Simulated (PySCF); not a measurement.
Precursor series Ta F-CH3. Gas-phase values, no solvent.

The dipole moment from two functionals at the same geometries (PBE-D3(BJ)/def2-SVP), both in PySCF: PBE-D3(BJ)/def2-TZVP and TPSSh-D3(BJ)/def2-TZVP. 

```json
[
 {"species": "0 of 5 F replaced by CH3", "PBE-D3(BJ)/def2-TZVP (D)": "0.00", "TPSSh-D3(BJ)/def2-TZVP (D)": "0.00"},
 {"species": "3 of 5 F replaced by CH3 ([Ta(F)2(CH3)3])", "PBE-D3(BJ)/def2-TZVP (D)": "0.87", "TPSSh-D3(BJ)/def2-TZVP (D)": "0.86"},
 {"species": "4 of 5 F replaced by CH3 ([Ta(F)(CH3)4])", "PBE-D3(BJ)/def2-TZVP (D)": "0.44", "TPSSh-D3(BJ)/def2-TZVP (D)": "0.35"},
 {"species": "5 of 5 F replaced by CH3 ([Ta(CH3)5])", "PBE-D3(BJ)/def2-TZVP (D)": "1.21", "TPSSh-D3(BJ)/def2-TZVP (D)": "1.32"}
]
```

Over these rows, drawn at random from the members with no instability flagged (it was tested for open shells, ions and some series alone), PBE minus TPSSh-D3(BJ): mean 0.00 D, from -0.11 D to +0.09 D.
